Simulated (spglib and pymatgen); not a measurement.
```cif
data_Al2Er2Zn2
_chemical_formula_sum 'Er2 Al2 Zn2'
_space_group_name_H-M_alt 'P63/mmc'
_space_group_IT_number 194
_space_group_name_Hall '-P 6c 2c'
_cell_length_a 4.41955
_cell_length_b 4.41955
_cell_length_c 7.06302
_cell_angle_alpha 90.000
_cell_angle_beta 90.000
_cell_angle_gamma 120.000
loop_
_atom_site_label
_atom_site_type_symbol
_atom_site_symmetry_multiplicity
_atom_site_Wyckoff_symbol
_atom_site_fract_x
_atom_site_fract_y
_atom_site_fract_z
_atom_site_occupancy
Er1 Er 2 a 0.00000 0.00000 0.00000 1
Al1 Al 2 c 0.33333 0.66667 0.25000 1
Zn1 Zn 2 d 0.66667 0.33333 0.25000 1
```

**Question.** Describe the stacking of atomic layers parallel to (100) and the surface mesh of an ideal cut.

**Answer.** Surface mesh 4.420 Å × 7.063 Å, angle 90.0°, area 31.22 Å². The stacking repeats (up to a lateral shift) every 3.827 Å. Layers (atoms within 0.1 Å grouped), per mesh:

| layer | height (Å) | atoms | gap to next (Å) |
|---|---|---|---|
| 1 | 0.00 | Al Zn | 1.28 |
| 2 | 1.28 | Al Zn | 1.28 |
| 3 | 2.55 | Er2 | 1.28 |

The structure is the DFT-relaxed one (GGA, GGA+U or r2SCAN) of Materials Project entry mp-1072798. Worked out with spglib and pymatgen to 0.01 Å.
